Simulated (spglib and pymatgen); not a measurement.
A powder of Er$_{2}$SO$_{2}$ is trigonal.

Simulated powder pattern, Fe Kα, λ = 1.93735 Å (kinematic, ideal powder, no thermal factors, no anomalous dispersion; the 18 strongest lines at most, above 1 %, up to 2θ = 90°):

```csv
2θ (°),I/Imax (%)
17.08,5.4
34.56,23
34.82,20
39.03,100
49.88,29
52.92,6.2
62.43,28
64.92,23
65.25,1.1
72.90,2.0
73.36,18
73.52,2.7
76.14,16
83.40,8.8
83.84,7.4
86.23,9.9
```

Task: Assign Miller indices and find the cell.

Result: Centring P, a = 3.7380 Å, b = 3.7380 Å, c = 6.5220 Å, α = 90.00°, β = 90.00°, γ = 120.00°. Lines: 17.08° (0001), 34.56° (0002), 34.82° (1 0 -1 0), 39.03° (0 1 -1 1)+(1 0 -1 1), 49.88° (1 0 -1 2)+(0 1 -1 2), 52.92° (0003), 62.43° (1 1 -2 0), 64.92° (0 1 -1 3)+(1 0 -1 3), 65.25° (1 1 -2 1), 72.90° (0004), 73.36° (1 1 -2 2), 73.52° (2 0 -2 0), 76.14° (2 0 -2 1)+(0 2 -2 1), 83.40° (1 0 -1 4)+(0 1 -1 4), 83.84° (0 2 -2 2)+(2 0 -2 2), 86.23° (1 1 -2 3). The structure behind the pattern has space group P-3m1 (No. 164); the lines alone need not fix it.

Structure: Materials Project mp-12671, relaxed with DFT. Analysis: spglib and pymatgen, 0.01 Å.
